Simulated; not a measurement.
Step by step: cohesive energy of C (graphite, P6₃/mmc) (energy to part it into free atoms)

Subject: the cohesive energy of C (graphite, P6₃/mmc) (energy to part it into free atoms). Reaction: C (graphite) → C (atom). The value is per atom of the solid.

An isolated C atom (triplet) in a box of 11 × 11 × 12 Å.

The program with PAW potentials; structures come from PBE+D3(BJ) relaxations, nuclei static, no net charge. The program runs with its default PAW set. Other levels take these structures. The lattices are those relaxed with PBE+D3(BJ), so at other levels the solids can be strained, which adds to the spread.

Total energies of the cells in eV, at zero smearing width. They compare only within one column; the weights balance every element.

| cell | atoms | weight | PBE+D3(BJ) | LDA |
|---|---|---|---|---|
| C (graphite) | 4 | −1 | -1004.33912 | -971.91362 |
| C (atom) | 1 | +4 | -243.08138 | -234.04748 |

PBE+D3(BJ): − (-1004.33912) + 4 × (-243.08138) = 32.014 eV; dividing by 4 atoms gives 8.00 eV/atom.

LDA: − (-971.91362) + 4 × (-234.04748) = 35.724 eV; dividing by 4 atoms gives 8.93 eV/atom.
